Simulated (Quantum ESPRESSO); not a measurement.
Field gradients of Cs$_{2}$LiInBr$_{6}$ from the PAW reconstruction of the field gradient on a scalar-relativistic PBE ground state (a modified build of Quantum ESPRESSO, JTH datasets), 20 Ha, k-mesh 4×4×4 through Γ:

```
CELL_PARAMETERS angstrom
      0.00000     5.54640     5.54640
      5.54640     0.00000     5.54640
      5.54640     5.54640     0.00000
ATOMIC_POSITIONS crystal
  Cs 0.25000 0.25000 0.25000
  Cs 0.75000 0.75000 0.75000
  Li 0.00000 0.00000 0.00000
  In 0.50000 0.50000 0.50000
  Br 0.25407 0.74593 0.74593
  Br 0.74593 0.25407 0.25407
  Br 0.74593 0.25407 0.74593
  Br 0.25407 0.74593 0.25407
  Br 0.74593 0.74593 0.25407
  Br 0.25407 0.25407 0.74593
```
The cell comes from the Materials Project (a computed structure). It is Cs2LiInBr6 in Fm-3m; whether this form has been observed was not checked. Stability against distortions was not tested.

Vzz is the sum of three terms, each taken along its main axis: the smooth valence density, the ions (nucleus and frozen core) with the augmentation charges of all other spheres, and the all-electron minus smooth density in the atom's own sphere. The split hangs on the datasets.  Cores are frozen. Against all-electron runs on small test molecules, this scheme's |Vzz| missed by −5 % on Br.

```
site                          smooth valence density  ions and other spheres  own sphere  Vzz (a.u.)
----------------------------  ----------------------  ----------------------  ----------  ----------
Br (atoms 5, 6, 7, 8, 9, 10)                  -0.045                   0.122         [?]         [?]
```

### Question
Complete the blanks.

### Answer

- Br (atoms 5, 6, 7, 8, 9, 10), own sphere: 2.971
- Br (atoms 5, 6, 7, 8, 9, 10), Vzz (a.u.): 3.049
